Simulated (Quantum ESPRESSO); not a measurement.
Y₂CdSe₄, space group Fd-3m (No. 227):

```xyz
14
Lattice="0.0000 5.8683 5.8683 5.8683 0.0000 5.8683 5.8683 5.8683 0.0000" Properties=species:S:1:pos:R:3 pbc="T T T"
Y      1.4671     4.4012     4.4012
Y      4.4012     4.4012     1.4671
Y      4.4012     1.4671     4.4012
Y      1.4671     1.4671     1.4671
Cd     8.8025     8.8025     8.8025
Cd     5.8683     5.8683     5.8683
Se    10.3462     7.2587     7.2587
Se     7.4120     7.4120     4.3246
Se     7.2587    10.3462     7.2587
Se     4.3246     4.3246     4.3246
Se    10.3462    10.3462    10.3462
Se     7.4120     4.3246     7.4120
Se     7.2587     7.2587    10.3462
Se     4.3246     7.4120     7.4120
```
The geometry is a computed Materials Project entry, not a measured one. It is Y2CdSe4 in Fd-3m; whether this form has been observed was not checked. Stability against distortions was not tested. The run has no spin polarisation.

```tsv
site	Wyckoff letter	site symmetry
Y	d	-3m
Cd	a	-43m
Se	e	3m
```

Cores are frozen. Y, Se had no test against all-electron runs.

**Question.** Where does symmetry force the field gradient to vanish or to be axial, and what does a PBE PAW density (pw.x of a modified build of Quantum ESPRESSO, JTH datasets) with the all-electron reconstruction of Petrilli and co-workers give?

**Answer.** 
```json
[
 {"site": "Y", "by symmetry": "axial, η = 0 (an axis of order 3 or more)", "Vzz (a.u.)": "0.033", "η_Q": "0.00"},
 {"site": "Cd", "by symmetry": "vanishes (cubic site)", "Vzz (a.u.)": "0", "η_Q": "–"},
 {"site": "Se", "by symmetry": "axial, η = 0 (an axis of order 3 or more)", "Vzz (a.u.)": "1.414", "η_Q": "0.00"}
]
```
